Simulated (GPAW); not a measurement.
# Screening of a field by 1T-CaClI monolayer

How does 1T-CaClI monolayer screen a perpendicular field?

Calculated with GPAW 26.7.0; GPAW, PAW setups; layer in a repeated cell with vacuum, relaxation of atoms and in-plane cell, in the first sound run; inputs show where later runs differ.

**1. The starting structure**

The cell holds 3 atoms: 1 I, 1 Ca and 1 Cl. Cell: a = 4.156 Å, b = 4.156 Å, c = 19.198 Å, α = 90.0°, β = 90.0°, γ = 120.0°. Vacuum lies along c.

Coordinates:

```
I Ca Cl
1.0
     4.15623    0.00000    0.00000
    -2.07811    3.59940    0.00000
     0.00000    0.00000   19.19780
I Ca Cl
1 1 1
Cartesian
  2.0781 1.1998 8.0000
  0.0000 0.0000 9.9341
  0.0000 2.3996 11.1978
```

**2. Relaxation**

Forces are removed first; all later runs use this geometry.

File run.py:

```python
import json
import numpy as np
from ase import Atoms
from ase.filters import FrechetCellFilter
from ase.optimize import BFGS
from gpaw import GPAW, PW

slab = Atoms(
    ['I', 'Ca', 'Cl'],
    positions=[
        [2.07811, 1.19980, 8.00000],
        [0.00000, 0.00000, 9.93408],
        [-0.00000, 2.39960, 11.19775]],
    cell=[[4.15623, 0.0, 0.0], [-2.07811, 3.5994, 0.0], [0.0, 0.0, 19.1978]],
    pbc=[True, True, True])

slab.calc = GPAW(mode=PW(600), xc='PBE', kpts={'size': (9, 9, 1), 'gamma': True},
                 occupations={'name': 'fermi-dirac', 'width': 0.05}, nbands='160%',
                 convergence={'density': 1e-05}, maxiter=200,
                 symmetry={'tolerance': 1e-3}, txt='slab.txt')
result = {}
# The in-plane cell is free; stress needs a cell that repeats along all three vectors
path = []
opt = BFGS(FrechetCellFilter(slab, mask=[1, 1, 0, 0, 0, 1]), maxstep=0.2)
opt.attach(lambda: path.append((slab.get_potential_energy(), slab.positions.tolist(), slab.get_forces().tolist())))
result['relaxed'] = bool(opt.run(fmax=0.02, steps=45))
result['path'] = path
result['cell'] = slab.cell.tolist()
print('in-plane lattice', slab.cell.cellpar().round(4)[[0, 1, 5]])
energy = slab.get_potential_energy()
fermi = slab.calc.get_fermi_level()
v = slab.calc.get_electrostatic_potential().mean((0, 1)) - fermi
n = slab.calc.get_pseudo_density().mean((0, 1))
L = slab.cell[2, 2]
z = np.arange(len(v)) * L / len(v)
low, high = slab.positions[:, 2].min(), slab.positions[:, 2].max()
below, above = np.interp([low - 5.8, high + 5.8], z, v)
slopes = [np.interp(x, z, np.gradient(v, z)) for x in (low - 5.8, high + 5.8)]
eps = np.array([[slab.calc.get_eigenvalues(k, s) for k in range(len(slab.calc.get_ibz_k_points()))]
                for s in range(slab.calc.get_number_of_spins())]) - fermi
top, bottom = eps[eps < 0].max(), eps[eps > 0].min()
dipole = slab.get_dipole_moment()[2]
print(f'energy {energy:.4f} eV, Fermi level {fermi:.4f} eV, dipole {dipole:.5f} e A')
print(f'potential 5.8 A off the faces, from the Fermi level: lower {below:.4f} eV, upper {above:.4f} eV')
print(f'slope of the potential there: lower {slopes[0]:.5f}, upper {slopes[1]:.5f} eV/A')
print(f'nearest levels on the mesh: {top:.4f} and {bottom:.4f} eV')
print('magnetic moment', round(slab.get_magnetic_moment(), 3))
result.update(energy=energy, fermi=fermi, dipole=dipole, below=below, above=above, slopes=slopes, edges=[top, bottom],
              z=z.tolist(), v=v.tolist(), n=n.tolist(), positions=slab.positions.tolist(),
              forces=slab.get_forces(apply_constraint=False).tolist(), moments=slab.get_magnetic_moments().tolist())
json.dump(result, open('result.json', 'w'))
```

The run is started by

```
> OMP_NUM_THREADS=1 OPENBLAS_NUM_THREADS=1 python run.py
```

What it wrote:

```text
Step          Energy          fmax
BFGS:    0      -11.274956        0.616683
BFGS:    1      -11.288984        0.551642
BFGS:    2      -11.341686        0.118656
BFGS:    3      -11.343063        0.124564
BFGS:    4      -11.344002        0.136816
BFGS:    5      -11.345855        0.133036
BFGS:    6      -11.347775        0.112237
BFGS:    7      -11.349114        0.113315
BFGS:    8      -11.349718        0.095508
BFGS:    9      -11.350156        0.088783
BFGS:   10      -11.350649        0.057049
BFGS:   11      -11.351015        0.017345
in-plane lattice [  4.3243   4.3243 119.9999]
energy -11.3510 eV, Fermi level -1.9116 eV, dipole 0.05801 e A
potential 5.8 A off the faces, from the Fermi level: lower 4.7234 eV, upper 4.5741 eV
slope of the potential there: lower 0.03368, upper 0.03372 eV/A
nearest levels on the mesh: -1.8293 and 2.1791 eV
magnetic moment 0.0
```

Elapsed: 6.3 min, on 1 thread of Intel Xeon Platinum 8488C (Sapphire Rapids), shared host; peak memory 0.44 GiB.

This step gave:

```
dipole along the normal                    : 0.05801 e·Å
levels nearest the Fermi level on the mesh : -1.829, 2.179 eV from the Fermi level
```

The electrostatic potential energy of an electron (without an applied field's), less the Fermi level, planar mean by z:

```csv
z (Å),"electrostatic potential energy of an electron (without an applied field's), less the Fermi level, planar mean (eV)"
0,4.65
1,4.68
2,4.72
3,4.75
4,4.78
5,4.81
6,4.73
7,2.56
8,-13.1
9,-1.51
10,-8.85
11,-8.83
12,2.33
13,4.36
14,4.47
15,4.51
16,4.54
17,4.57
18,4.61
19,4.64
```

The pseudo valence density, planar mean by z:

z (Å), pseudo valence density, planar mean (e/Å³) and a bar from the least value:
```
     0.00      0.000 
     0.51      0.000 
     1.03      0.000 
     1.54      0.000 
     2.06      0.000 
     2.57      0.000 
     3.09      0.000 
     3.60      0.000 
     4.11      0.000 
     4.63      0.000 
     5.14      0.000 
     5.66      0.002 
     6.17      0.010 #
     6.68      0.044 ##
     7.20      0.161 #########
     7.71      0.210 ###########
     8.23      0.177 ##########
     8.74      0.234 #############
     9.26      0.209 ###########
     9.77      0.553 ##############################
    10.28      0.420 #######################
    10.80      0.336 ##################
    11.31      0.290 ################
    11.83      0.185 ##########
    12.34      0.041 ##
    12.86      0.007 
    13.37      0.001 
    13.88      0.000 
    14.40      0.000 
    14.91      0.000 
    15.43      0.000 
    15.94      0.000 
    16.46      0.000 
    16.97      0.000 
    17.48      0.000 
    18.00      0.000 
    18.51      0.000 
    19.03      0.000
```

The relaxation lowered the energy of the cell by 0.0761 eV (energies extrapolated to zero smearing; the optimiser's log prints free energies). The largest force left on a free atom is 0.017 eV/Å.

**3. The slab's potential**

With the geometry fixed, the planar mean of the potential gives the vacuum level on each side.

This step: GPAW, PAW setups; slab in vacuum (GPAW 26.7.0).

Changes to run.py since step 2:

```diff
@@ -3,4 +3,2 @@
 from ase import Atoms
-from ase.filters import FrechetCellFilter
-from ase.optimize import BFGS
 from gpaw import GPAW, PW
@@ -10,21 +8,14 @@
     positions=[
-        [2.07811, 1.19980, 8.00000],
-        [0.00000, 0.00000, 9.93408],
-        [-0.00000, 2.39960, 11.19775]],
-    cell=[[4.15623, 0.0, 0.0], [-2.07811, 3.5994, 0.0], [0.0, 0.0, 19.1978]],
-    pbc=[True, True, True])
+        [2.16216, 1.24833, 8.00000],
+        [0.00000, 0.00000, 9.88640],
+        [-0.00000, 2.49666, 11.16742]],
+    cell=[[4.32434, -0.0, 0.0], [-2.16216, 3.74499, 0.0], [0.0, 0.0, 19.1674]],
+    pbc=[True, True, False])
 
-slab.calc = GPAW(mode=PW(600), xc='PBE', kpts={'size': (9, 9, 1), 'gamma': True},
+slab.calc = GPAW(mode=PW(400), xc='PBE', kpts={'size': (9, 9, 1), 'gamma': True},
                  occupations={'name': 'fermi-dirac', 'width': 0.05}, nbands='160%',
                  convergence={'density': 1e-05}, maxiter=200,
+                 poissonsolver={'dipolelayer': 'xy'},
                  symmetry={'tolerance': 1e-3}, txt='slab.txt')
 result = {}
-# The in-plane cell is free; stress needs a cell that repeats along all three vectors
-path = []
-opt = BFGS(FrechetCellFilter(slab, mask=[1, 1, 0, 0, 0, 1]), maxstep=0.2)
-opt.attach(lambda: path.append((slab.get_potential_energy(), slab.positions.tolist(), slab.get_forces().tolist())))
-result['relaxed'] = bool(opt.run(fmax=0.02, steps=45))
-result['path'] = path
-result['cell'] = slab.cell.tolist()
-print('in-plane lattice', slab.cell.cellpar().round(4)[[0, 1, 5]])
 energy = slab.get_potential_energy()
```

What it wrote:

```text
energy -11.2952 eV, Fermi level -1.4640 eV, dipole 0.04483 e A
potential 5.8 A off the faces, from the Fermi level: lower 4.4531 eV, upper 3.9537 eV
slope of the potential there: lower -0.00001, upper 0.00003 eV/A
nearest levels on the mesh: -2.2570 and 1.7388 eV
magnetic moment 0.0
```

The job ended after 20 s (1 thread; peak memory 0.21 GiB).

Numbers from this step:

```
dipole along the normal                    : 0.04483 e·Å
levels nearest the Fermi level on the mesh : -2.257, 1.739 eV from the Fermi level
upper work function                        : 3.954 eV
lower work function                        : 4.453 eV
upper ionisation energy                    : 6.211 eV
```

Table of electrostatic potential energy of an electron (without an applied field's), less the Fermi level, planar mean by z:

```csv
z (Å),"electrostatic potential energy of an electron (without an applied field's), less the Fermi level, planar mean (eV)"
0.0,4.20
0.5,4.45
1.0,4.45
1.5,4.45
2.0,4.45
2.5,4.45
3.0,4.45
3.5,4.45
4.0,4.45
4.5,4.45
5.0,4.45
5.5,4.43
6.0,4.33
6.5,3.89
7.0,1.96
7.5,-5.02
8.0,-13.6
8.5,-6.40
9.0,-1.98
9.5,-5.80
10.0,-9.17
10.5,-5.05
11.0,-9.60
11.5,-4.84
12.0,2.01
12.5,3.58
13.0,3.88
13.5,3.94
14.0,3.95
14.5,3.95
15.0,3.95
15.5,3.95
16.0,3.95
16.5,3.95
17.0,3.95
17.5,3.95
18.0,3.95
18.5,3.95
19.0,4.08
```

The pseudo valence density, planar mean by z:

```csv
z (Å),"pseudo valence density, planar mean (e/Å³)"
0.00,0
0.43,0
1.06,0
1.49,0
2.13,0
2.56,0
2.98,8.7e-7
3.62,4.2e-6
4.05,1.6e-5
4.69,1.2e-4
5.11,4.2e-4
5.54,0.00154
6.18,0.0107
6.60,0.0375
7.24,0.183
7.67,0.217
8.09,0.135
8.73,0.230
9.16,0.193
9.80,0.583
10.22,0.442
10.86,0.335
11.29,0.290
11.71,0.223
12.35,0.0362
12.78,0.00881
13.42,0.00109
13.84,2.8e-4
14.27,7.2e-5
14.91,7.9e-6
15.33,1.3e-6
15.97,1.3e-6
16.40,9.0e-7
16.82,7.4e-7
17.46,0
17.89,0
18.53,0
18.95,0
```

The layer is gapped, so the Fermi level lies somewhere inside the gap, set by smearing and numerics, and these work functions are no property of the material; the band edges below the vacuum level are. The potential is flat to 3.5e-5 eV/Å where it is read, so the vacuum is wide enough.

**4. In a field**

A uniform field along the normal polarises the slab; the atoms stay fixed, so this is the electronic response alone.

Changes to run.py since step 3:

```diff
@@ -4,2 +4,3 @@
 from gpaw import GPAW, PW
+from gpaw.external import ConstantElectricField
 
@@ -18,2 +19,3 @@
                  poissonsolver={'dipolelayer': 'xy'},
+                 external=ConstantElectricField(-0.2, [0, 0, 1]),
                  symmetry={'tolerance': 1e-3}, txt='slab.txt')
```

What it wrote:

```text
energy -11.2941 eV, Fermi level -1.8998 eV, dipole -0.03336 e A
potential 5.8 A off the faces, from the Fermi level: lower 4.4411 eV, upper 4.8138 eV
slope of the potential there: lower -0.00001, upper 0.00004 eV/A
nearest levels on the mesh: -1.7304 and 2.1968 eV
magnetic moment 0.0
```

Elapsed: 49 s, on 1 thread; peak memory 0.32 GiB.

This step gave:

| Property | Result |
| --- | --- |
| dipole along the normal | -0.03336 e·Å |
| levels nearest the Fermi level on the mesh | -1.730, 2.197 eV from the Fermi level |
| potential below the slab, the applied field's own ramp left out | 4.441 eV from the Fermi level |
| potential above the slab, the applied field's own ramp left out | 4.814 eV from the Fermi level |

The electrostatic potential energy of an electron (without an applied field's), less the Fermi level, planar mean by z:

z (Å), electrostatic potential energy of an electron (without an applied field's), less the Fermi level, planar mean (eV) and a bar from the least value:
```
      0.0        4.6 ##############################
      0.5        4.4 #############################
      1.0        4.4 #############################
      1.5        4.4 #############################
      2.0        4.4 #############################
      2.5        4.4 #############################
      3.0        4.4 #############################
      3.5        4.4 #############################
      4.0        4.4 #############################
      4.5        4.4 #############################
      5.0        4.4 #############################
      5.5        4.4 #############################
      6.0        4.3 #############################
      6.5        3.9 #############################
      7.0        2.0 #########################
      7.5       -4.9 ##############
      8.0      -13.4 
      8.5       -6.1 ############
      9.0       -1.6 ###################
      9.5       -5.3 #############
     10.0       -8.6 ########
     10.5       -4.4 ###############
     11.0       -8.9 #######
     11.5       -4.1 ###############
     12.0        2.8 ###########################
     12.5        4.4 #############################
     13.0        4.7 ##############################
     13.5        4.8 ##############################
     14.0        4.8 ##############################
     14.5        4.8 ##############################
     15.0        4.8 ##############################
     15.5        4.8 ##############################
     16.0        4.8 ##############################
     16.5        4.8 ##############################
     17.0        4.8 ##############################
     17.5        4.8 ##############################
     18.0        4.8 ##############################
     18.5        4.8 ##############################
     19.0        4.7 ##############################
```

Force by atom:

```csv
atom,x (eV/Å),y (eV/Å),z (eV/Å),size
I1,0.000,0.000,0.051,0.051
Ca2,0.000,0.000,-0.146,0.146
Cl3,0.000,0.000,0.095,0.095
```

The dipole is now -0.0334 e Å, against 0.045 in the run without a field.

**5. In a field**

Changes to run.py since step 4:

```diff
@@ -19,3 +19,3 @@
                  poissonsolver={'dipolelayer': 'xy'},
-                 external=ConstantElectricField(-0.2, [0, 0, 1]),
+                 external=ConstantElectricField(-0.1, [0, 0, 1]),
                  symmetry={'tolerance': 1e-3}, txt='slab.txt')
```

What it wrote:

```text
energy -11.2927 eV, Fermi level -1.9031 eV, dipole 0.00566 e A
potential 5.8 A off the faces, from the Fermi level: lower 4.6682 eV, upper 4.6048 eV
slope of the potential there: lower -0.00001, upper 0.00004 eV/A
nearest levels on the mesh: -1.7721 and 2.1896 eV
magnetic moment 0.0
```

Wall time 47 s (1 thread); peak memory 0.32 GiB.

This step gave:

| Quantity | Value |
| --- | --- |
| dipole along the normal | 0.005660 e·Å |
| levels nearest the Fermi level on the mesh | -1.772, 2.190 eV from the Fermi level |
| potential below the slab, the applied field's own ramp left out | 4.668 eV from the Fermi level |
| potential above the slab, the applied field's own ramp left out | 4.605 eV from the Fermi level |

Electrostatic potential energy of an electron (without an applied field's), less the Fermi level, planar mean against z:

z (Å), electrostatic potential energy of an electron (without an applied field's), less the Fermi level, planar mean (eV) and a bar from the least value:
```
        0        4.6 ##############################
        1        4.7 ##############################
        2        4.7 ##############################
        3        4.7 ##############################
        4        4.7 ##############################
        5        4.7 ##############################
        6        4.5 ##############################
        7        2.2 ##########################
        8      -13.3 
        9       -1.6 ####################
       10       -8.7 ########
       11       -9.0 #######
       12        2.6 ###########################
       13        4.5 ##############################
       14        4.6 ##############################
       15        4.6 ##############################
       16        4.6 ##############################
       17        4.6 ##############################
       18        4.6 ##############################
       19        4.6 ##############################
```

Force by atom:

```csv
atom,x (eV/Å),y (eV/Å),z (eV/Å),size
I1,0.0000,0.0000,0.0301,0.0301
Ca2,0.0000,0.0000,-0.0913,0.0913
Cl3,0.0000,0.0000,0.0610,0.0610
```

The dipole is now 0.00566 e Å, against 0.045 in the run without a field.

**6. In a field**

Changes to run.py since step 5:

```diff
@@ -19,3 +19,3 @@
                  poissonsolver={'dipolelayer': 'xy'},
-                 external=ConstantElectricField(-0.1, [0, 0, 1]),
+                 external=ConstantElectricField(-0.05, [0, 0, 1]),
                  symmetry={'tolerance': 1e-3}, txt='slab.txt')
```

What it wrote:

```text
energy -11.2935 eV, Fermi level -1.9083 eV, dipole 0.02517 e A
potential 5.8 A off the faces, from the Fermi level: lower 4.7854 eV, upper 4.5040 eV
slope of the potential there: lower -0.00001, upper 0.00004 eV/A
nearest levels on the mesh: -1.7897 and 2.1891 eV
magnetic moment 0.0
```

The job ended after 50 s (1 thread; peak memory 0.32 GiB).

**7. In a field**

Changes to run.py since step 6:

```diff
@@ -19,3 +19,3 @@
                  poissonsolver={'dipolelayer': 'xy'},
-                 external=ConstantElectricField(-0.05, [0, 0, 1]),
+                 external=ConstantElectricField(0.05, [0, 0, 1]),
                  symmetry={'tolerance': 1e-3}, txt='slab.txt')
```

What it wrote:

```text
energy -11.2980 eV, Fermi level -1.9278 eV, dipole 0.06420 e A
potential 5.8 A off the faces, from the Fermi level: lower 5.0291 eV, upper 4.3117 eV
slope of the potential there: lower -0.00001, upper 0.00003 eV/A
nearest levels on the mesh: -1.8165 and 2.1964 eV
magnetic moment 0.0
```

Elapsed: 47 s, on 1 thread; peak memory 0.32 GiB.

(Part 1 of 2 ends here.)

[Logs are printed without paths, hosts, clocks, repeated set-up lines and the standing remarks that a program may print on its own settings, such as how far it seeks lower states.]

[Hosts, paths, dates, database ids (printed as entryN), source tags and the programs' standing remarks are cut or masked in the printed files.]
